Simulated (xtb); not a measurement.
H$_{4}$Si$_{2}$, triplet, geometry from GFN2-xTB (a higher spin typed on purpose: for a closed-shell molecule this is an excited state), atoms displaced at random by about 0.1 Å a coordinate. Base run: xtb 6.7.1 with GFN2-xTB.

The xtb input:
```
$ xtb mol.xyz --gfn 2 --uhf 2 --opt --json

# file mol.xyz
6

Si    -0.89816002     0.13782516    -0.28387581
Si     1.11869598     0.05116943     0.13738773
H     -2.00361063     1.00664043     0.28961774
H     -1.69630182    -1.26424593    -0.17789792
H      1.90325063    -0.94304690    -0.12463043
H      1.82470540     1.19594421     0.21881077
```

Each row names what was changed in the base input (with any setting that the change needs).

```csv
change,ΔE vs base (kcal/mol),optimiser steps
base,0.000,25
engine = inertial,0.006,-
engine = lbfgs,0.000,-
alpb = dmso,-0.021,25
opt level = sloppy,0.080,20
opt level = vtight,0.000,26
opt level = tight,0.000,26
alpb = hexane,1.04,24
opt level = crude,8.90,6
opt level = extreme,0.000,28
```
